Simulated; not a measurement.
# Variants of one calculation on a (001) slab of Nb (cut from a parent of space group no. 229; 6 atoms in the cell)

```
Nb
1.0
    3.31763     0.00000     0.00000
    0.00000     3.31763     0.00000
    0.00000     0.00000    22.29410
Nb
6
Direct
  0.99518   0.01272   0.38865
  0.49682   0.50013   0.31415
  0.00118   0.99315   0.53926
  0.49359   0.49835   0.46071
  0.01881   0.99442   0.68397
  0.49442   0.50123   0.61324
```

Base run A: PBEsol, PAW files made with PBE, self-consistent single point.

Its settings: basis.ecutwfc = 420 eV; kpoints.mp_grid.grid = 8 8 1; hamiltonian.xc = pbesol; hamiltonian.pseudopotentials = {kind: paw} (an earlier, softer set of the program's PAW files); scf.occupations.method = cold; scf.occupations.width = 0.272 eV.

The starting cell comes from a database of computed structures (which also holds hypothetical and non-ambient phases and stackings), without a prior relaxation at this level. The slab is cut from that crystal, and its faces are unrelaxed. Its atoms were displaced at random. Spin polarisation is off. In the base run, forces exceed 1 eV/Å.

ΔF is the free energy per atom less that of run A. A dash stands where there is no value to compare (another energy zero or no entropy term, no result, no spin, no clean gap, or a mesh too coarse for one). Absolute energies have different zeros for different potentials, functionals, Hubbard and dispersion terms and are not compared across them.

Run A gave: largest force (eV/Å) 1.601; k-points 34; rough core time (s) 80.

Runs:
- B: kpoints.mp_grid.grid: 8 8 1 → 10 10 1; scf.occupations.width: 0.272 eV → 0.3 eV
- C: kpoints.mp_grid.grid: 8 8 1 → 16 16 1
- D: hamiltonian.dispersion: default → d3bjatm [PBEsol-D3BJ-ATM]
- E: crystal.symmetry.detect: default → false
- F: vacuum of 6 angstrom (first run: 14 Å)
- G: scf.mixing.preconditioner: default (the program chose LDOS) → kerker
- H: scf.algorithm: default → direct_min
- I: scf.mixing.algorithm: default (the program chose MSR1) → broyden

### Question
What does run D change against A?

### Answer
The largest force goes from 1.601 to 1.742 eV/Å.

### Question
What does run C change against A?

### Answer
The free energy is nearly the same (within 1 meV/atom) and the largest force goes from 1.601 to 1.618 eV/Å.

### Question
What does run F change against A?

### Answer
The free energy falls by 11.0 meV/atom and the largest force goes from 1.601 to 1.491 eV/Å.

| run | ΔF (meV/atom) | largest force (eV/Å) | k-points | rough core time (s) |
|---|---|---|---|---|
| A | 0.00 | 1.601 | 34 | 80 |
| B | -0.13 | 1.612 | 52 | 100 |
| C | -0.23 | 1.618 | 130 | 300 |
| D | – | 1.742 | 34 | 70 |
| E | 0.00 | 1.601 | 34 | 60 |
| F | -11.0 | 1.491 | 34 | 40 |
| G | 0.00 | 1.601 | 34 | 80 |
| H | 0.00 | 1.601 | 34 | 300 |
| I | 0.00 | 1.601 | 34 | 70 |

Keys are those of the program.
